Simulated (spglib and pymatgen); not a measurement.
## Sr₃(SnIr)₄: one structure

Space group I-43m (No. 217); a = b = c = 8.1263 Å, α = β = γ = 90.00°

```
atom  site  symmetry       x       y       z
----  ----  --------  ------  ------  ------
Sr      6b     -42.m  0.0000  0.0000  0.5000
Sn      8c       .3m  0.3077  0.3077  0.3077
Ir      8c       .3m  0.1251  0.1251  0.1251
```

Problem. Which lines does a powder of this crystal give with neutron radiation (λ = 1.5401 Å)?

Solution. Simulated powder pattern, neutron, λ = 1.5401 Å (kinematic, ideal powder, no thermal factors, coherent scattering alone; the 30 strongest lines at most, above 1 %, up to 2θ = 90°):

```tsv
2θ (°)	d (Å)	I/Imax (%)	hkl
15.40	5.746	55	(110)
26.84	3.318	17	(211)
31.09	2.873	58	(220)
34.87	2.570	100	(310)
38.33	2.346	29	(222)
41.53	2.172	90	(321)
44.55	2.032	4.2	(400)
47.41	1.915	81	(411)+(330)
50.15	1.817	14	(420)
52.78	1.733	29	(332)
55.32	1.659	22	(422)
57.79	1.594	31	(431)+(510)
62.53	1.484	28	(521)
64.83	1.437	55	(440)
67.08	1.394	19	(433)+(530)
69.30	1.354	25	(442)+(600)
71.48	1.318	66	(611)+(532)
73.64	1.285	2.5	(620)
75.78	1.254	11	(541)
77.89	1.225	75	(622)
79.99	1.198	12	(631)
82.07	1.173	7.1	(444)
84.14	1.149	53	(543)+(550)
86.21	1.127	9.9	(640)
88.27	1.106	76	(721)+(552)
```

Coordinates from mp-22418 of the Materials Project (computed, not measured). Worked out with spglib and pymatgen to 0.01 Å.
